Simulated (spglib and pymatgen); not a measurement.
Rb$_{6}$Te$_{2}$O$_{9}$ structure problem

Space group C2/c (No. 15); a = 12.0579 Å, b = 12.6732 Å, c = 11.0270 Å, α = γ = 90.00°, β = 123.14°

| atom | site | symmetry | x | y | z |
|---|---|---|---|---|---|
| Rb | 8f | 1 | 0.3729 | 0.1501 | 0.0248 |
| Rb | 8f | 1 | 0.1320 | 0.1027 | 0.5294 |
| Rb | 8f | 1 | 0.2206 | 0.1381 | 0.2626 |
| Te | 4e | 2 | 0.0000 | 0.1240 | 0.7500 |
| Te | 4e | 2 | 0.0000 | 0.3958 | 0.2500 |
| O | 8f | 1 | 0.1019 | 0.4803 | 0.2145 |
| O | 8f | 1 | 0.1066 | 0.3134 | 0.4081 |
| O | 8f | 1 | 0.3683 | 0.2923 | 0.2441 |
| O | 8f | 1 | 0.4000 | 0.3789 | 0.0416 |
| O | 4e | 2 | 0.0000 | 0.0251 | 0.2500 |

Problem. List the strongest reflections for Cu Kα1 radiation (λ = 1.54056 Å).

Solution. Simulated powder pattern, Cu Kα1, λ = 1.54056 Å (kinematic, ideal powder, no thermal factors, no anomalous dispersion; the 30 strongest lines at most, above 1 %, up to 2θ = 90°):

| 2θ (°) | d (Å) | I/Imax (%) | hkl |
|---|---|---|---|
| 11.20 | 7.897 | 2.8 | (110)+(-1 1 1) |
| 16.96 | 5.225 | 5.9 | (021) |
| 17.55 | 5.048 | 6.6 | (-2 0 2)+(200) |
| 19.21 | 4.617 | 2.6 | (002) |
| 20.31 | 4.368 | 3.9 | (-2 2 1) |
| 27.40 | 3.253 | 2.4 | (-3 1 3)+(310) |
| 28.10 | 3.173 | 100 | (221)+(-2 2 3) |
| 28.14 | 3.168 | 25 | (040) |
| 29.61 | 3.014 | 24 | (-4 0 2) |
| 31.07 | 2.876 | 5.5 | (-3 3 2)+(-3 3 1) |
| 33.03 | 2.709 | 4.4 | (132)+(-1 3 3) |
| 34.03 | 2.632 | 2.5 | (-3 3 3)+(330) |
| 35.52 | 2.525 | 2.4 | (-1 1 4)+(113) |
| 35.66 | 2.516 | 2.6 | (222)+(-2 2 4) |
| 36.52 | 2.458 | 2.8 | (-1 5 1)+(150) |
| 38.27 | 2.350 | 2.5 | (-5 1 2)+(-5 1 3) |
| 38.99 | 2.308 | 13 | (004) |
| 40.99 | 2.200 | 3.1 | (133)+(-1 3 4) |
| 41.31 | 2.184 | 18 | (-4 4 2) |
| 42.41 | 2.130 | 2.8 | (-3 5 1)+(-3 5 2) |
| 45.45 | 1.994 | 2.8 | (-5 1 5)+(510) |
| 48.77 | 1.866 | 8.3 | (044) |
| 49.71 | 1.833 | 7.9 | (402)+(-4 0 6) |
| 49.78 | 1.830 | 14 | (261)+(-2 6 3) |
| 51.62 | 1.769 | 12 | (-6 2 1)+(-6 2 5) |
| 54.82 | 1.673 | 3.1 | (-2 6 4)+(262) |
| 58.10 | 1.586 | 9.5 | (442)+(-4 4 6) |
| 64.11 | 1.451 | 6.8 | (225)+(-2 2 7) |
| 67.39 | 1.389 | 3.4 | (-6 6 1)+(-6 6 5) |
| 79.89 | 1.200 | 2.6 | (623)+(-6 2 9) |

Structure: Materials Project mp-31039, relaxed with DFT. By spglib and pymatgen, symprec 0.01 Å.
